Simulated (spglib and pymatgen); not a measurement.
```cif
data_Al24Ru8Sm6
_chemical_formula_sum 'Sm6 Al24 Ru8'
_space_group_name_H-M_alt 'P63/mmc'
_space_group_IT_number 194
_space_group_name_Hall '-P 6c 2c'
_cell_length_a 8.81623
_cell_length_b 8.81623
_cell_length_c 9.59199
_cell_angle_alpha 90.000
_cell_angle_beta 90.000
_cell_angle_gamma 120.000
loop_
_atom_site_label
_atom_site_type_symbol
_atom_site_symmetry_multiplicity
_atom_site_Wyckoff_symbol
_atom_site_fract_x
_atom_site_fract_y
_atom_site_fract_z
_atom_site_occupancy
Sm1 Sm 6 h 0.19286 0.38572 0.25000 1
Al1 Al 4 f 0.33333 0.66667 0.00556 1
Al2 Al 12 k 0.32509 0.16254 0.07552 1
Al3 Al 6 h 0.56200 0.12401 0.25000 1
Al4 Al 2 b 0.00000 0.00000 0.25000 1
Ru1 Ru 6 g 0.50000 0.50000 0.50000 1
Ru2 Ru 2 a 0.00000 0.00000 0.00000 1
```

### Question
Do the factor-group analysis of the Γ-point phonons.

### Answer
Point group 6/mmm, 38 atoms in the primitive cell, 114 modes. Γ = 5A1g + 3A2g + 6B1g + B2g + 6E1g + 9E2g + 2A1u + 9A2u + 4B1u + 8B2u + 13E1u + 10E2u. Acoustic: A2u + E1u. IR active: 8A2u + 12E1u. Raman active: 5A1g + 6E1g + 9E2g. Silent: 3A2g + 6B1g + B2g + 2A1u + 4B1u + 8B2u + 10E2u. (Labels as in phonopy's character tables, standard setting.)

Structure: Materials Project mp-1208914, relaxed with DFT. Analysis: spglib and pymatgen, 0.01 Å.
